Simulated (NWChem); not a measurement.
Species: hexafluoroisopropanol (C3H2F6O); SMILES OC(C(F)(F)F)C(F)(F)F

```xyz
12

O      1.8746    -0.0760    -0.0470
C      0.5561    -0.0145    -0.5072
C     -0.1468    -1.3005    -0.0388
F      0.4123    -2.3679    -0.6416
F     -0.0540    -1.4710     1.2889
F     -1.4553    -1.2656    -0.3758
C     -0.1377     1.2749    -0.0208
F     -1.3106     1.4791    -0.6453
F      0.6823     2.3234    -0.3222
F     -0.3465     1.2916     1.3044
H      2.3126     0.7540    -0.3136
H      0.4658    -0.0053    -1.6214
```
Atoms are numbered in this order, from 1.

Program: NWChem. Pople sets run with spherical d functions. Coordinates come from a PBE-D3(BJ)/def2-SVP optimisation. Not confirmed as a minimum by frequencies. B3LYP is NWChem's, with the RPA form of VWN correlation. Atomic charges in e: unrestrained fits to the electrostatic potential beside Mulliken populations; buried atoms are poorly determined by the fit.

For level B3LYP/def2-SVP:

- Mulliken O1 = -0.27
- Mulliken C2 = 0.03
- Mulliken C3 = 0.52
- Mulliken F4 = -0.16
- Mulliken F5 = -0.16

Q: Estimate the same quantities for level Hartree-Fock/6-31G*.

A: The Mulliken O1 comes out as -0.76, the Mulliken C2 comes out as -0.09 and the Mulliken C3 is 1.32. The Mulliken F4 comes out as -0.42 and the Mulliken F5 is -0.40.
